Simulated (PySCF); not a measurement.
Gas-phase reaction: ZrCl2(OH)2 + HCl + HO2 → ZrCl3OH + 3 OH

Method: PySCF energies plus ideal-gas RRHO corrections (1 bar). † marks an energy on the PBE0/def2-TZVP geometry and frequencies; other levels use their own. CCSD(T) freezes the core. Open shells (unrestricted): HO2 (multiplicity 2), OH (multiplicity 2, electronic degeneracy 4); the rest are closed-shell singlets. Spin-orbit splitting is ignored; it lowers the true energy and changes the entropy of OH. B3LYP is the form with VWN-RPA correlation. Zr: scalar-relativistic def2 core potential, no spin-orbit coupling. ZrCl2(OH)2, ZrCl3OH: computed as isolated molecules; such fragments, hydroxides, amides, oligomers or adducts are transient or little studied in the gas. CCSD(T) isn't extrapolated to the basis-set limit; its ΔH°(298 K) is 303.8 kJ in def2-SVP and 306.0 kJ in def2-TZVPP. The harmonic model lacks anharmonicity and excited electronic states, which grow with temperature; levels with a mode under 35 cm⁻¹ are left out. Soft modes under 120 cm⁻¹ make the harmonic entropy rough for ZrCl2(OH)2, ZrCl3OH.

ΔH° and ΔS° at 298 K: B3LYP/def2-TZVP† 319 kJ, 128 J/K; CCSD(T)/def2-TZVPP† 306 kJ, 128 J/K; PBE/def2-SVP 415 kJ, 132 J/K; PBE0/def2-QZVP† 319 kJ, 128 J/K; PBE0/def2-SVP† 346 kJ, 128 J/K.

Task: With the heat capacities included, give log10 K (1 bar) at 1000, 1400, 1600, 1800, 2000 K from B3LYP/def2-TZVP†, CCSD(T)/def2-TZVPP†, PBE/def2-SVP, PBE0/def2-QZVP†, PBE0/def2-SVP†.

Result: 
```json
[
 {"T (K)": "1000", "B3LYP/def2-TZVP†": "-9.8", "CCSD(T)/def2-TZVPP†": "-9.1", "PBE/def2-SVP": "-14.6", "PBE0/def2-QZVP†": "-9.8", "PBE0/def2-SVP†": "-11.2"},
 {"T (K)": "1400", "B3LYP/def2-TZVP†": "-5.0", "CCSD(T)/def2-TZVPP†": "-4.5", "PBE/def2-SVP": "-8.4", "PBE0/def2-QZVP†": "-5.0", "PBE0/def2-SVP†": "-6.0"},
 {"T (K)": "1600", "B3LYP/def2-TZVP†": "-3.5", "CCSD(T)/def2-TZVPP†": "-3.1", "PBE/def2-SVP": "-6.5", "PBE0/def2-QZVP†": "-3.5", "PBE0/def2-SVP†": "-4.4"},
 {"T (K)": "1800", "B3LYP/def2-TZVP†": "-2.4", "CCSD(T)/def2-TZVPP†": "-2.0", "PBE/def2-SVP": "-5.0", "PBE0/def2-QZVP†": "-2.4", "PBE0/def2-SVP†": "-3.2"},
 {"T (K)": "2000", "B3LYP/def2-TZVP†": "-1.5", "CCSD(T)/def2-TZVPP†": "-1.2", "PBE/def2-SVP": "-3.8", "PBE0/def2-QZVP†": "-1.5", "PBE0/def2-SVP†": "-2.2"}
]
```
